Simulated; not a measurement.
# Worked sum: energy of one form of TaN over another

Consider the energy of one form of TaN over another. The value is E(A) − E(B), in meV per atom.

A: TaN (P-62m), 6 atoms in the cell; metallic (partly filled levels) with PBE.
```
CELL_PARAMETERS angstrom
      0.00000     0.00000     2.92259
      5.22487     0.00000     0.00000
     -2.61243     4.52487     0.00000
ATOMIC_POSITIONS crystal
  Ta 0.00000 0.00000 0.00000
  Ta 0.50000 0.33333 0.66667
  Ta 0.50000 0.66667 0.33333
  N  0.00000 0.39260 0.00000
  N  0.00000 0.60740 0.60740
  N  0.00000 0.00000 0.39260
```

B: TaN (P6/mmm), 6 atoms in the cell; this is a cell whose start was taken from, or built on, an entry of a structure database, and that this text hasn't matched to a measured one; metallic (partly filled levels) with PBE.
```xyz
6
Lattice="0.0000 0.0000 2.9216 5.2627 0.0000 0.0000 -2.6314 4.5577 0.0000" Properties=species:S:1:pos:R:3 pbc="T T T"
Ta     0.0000     0.0000     0.0000
Ta     2.6314     1.5192     1.4608
Ta     0.0000     3.0384     1.4608
N     -1.3157     2.2788     0.0000
N      2.6314     0.0000     0.0000
N      1.3157     2.2788     0.0000
```

The program with PAW potentials; structures come from PBE relaxations, nuclei static, no net charge. The program runs with its PAW set soft_1. Other levels take these structures. The lattices are those relaxed with PBE, so at other levels the solids can be strained, which adds to the spread. A dispersion term (D3(BJ), or D4 for r2SCAN) was computed beside these levels and is taken off wherever the name lacks it. Space groups of crystals are read within 0.01 Å. Spin-orbit coupling is left out. No phonons were computed, so the higher form may be unstable once its symmetry is let go.

Total energies of the cells in eV, at zero smearing width. They compare only within one column; the weights balance every element.

```csv
cell,atoms,weight,r2SCAN,PBEsol
A: TaN (P-62m),6,+1,-30998.12365,-30565.69577
B: TaN (P6/mmm),6,−1,-30995.26317,-30562.97740
```

r2SCAN: (-30998.12365) − (-30995.26317) = -2.860 eV; dividing by 6 atoms gives -477 meV/atom.

PBEsol: (-30565.69577) − (-30562.97740) = -2.718 eV; dividing by 6 atoms gives -453 meV/atom.

What follows from the r2SCAN value: Against the thermal energy at 300 K, k_BT = 25.9 meV, the difference of 476.7 meV per atom is 18 k_BT. To turn the order at 1000 K, where k_BT = 86.2 meV, the higher one would need 5.5 k_B per atom more entropy.
